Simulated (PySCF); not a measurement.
Gas-phase reaction: 4 CHCl2 + C4H8 (isobutene) ⇌ 4 Cl2 + 2 C4H6 (butadiene)

Computed with PySCF and rigid-rotor harmonic-oscillator thermochemistry at 1 bar. † marks an energy on the PBE0/def2-TZVP geometry and frequencies. MP2 freezes the core. Open shells (unrestricted): CHCl2 (multiplicity 2); the rest are closed-shell singlets. B3LYP is the form with VWN-RPA correlation. CHCl2: computed as isolated molecules; such fragments, hydroxides, amides, oligomers or adducts are transient or little studied in the gas. MP2 isn't extrapolated to the basis-set limit.

r2SCAN/def2-TZVP† gives ΔH°(298 K) = 1 kJ.

**Question.** What do MP2/def2-TZVPP†, B3LYP/def2-TZVP†, ωB97M-V/def2-TZVP† give?

**Answer.** MP2/def2-TZVPP†: -81 kJ; B3LYP/def2-TZVP†: -108 kJ; ωB97M-V/def2-TZVP†: -92 kJ. For scale, ΔH°(298 K) is 1 kJ at this level, -92 kJ at ωB97M-V/def2-TZVP†, and runs from -308 to 153 kJ over the 19 levels computed.
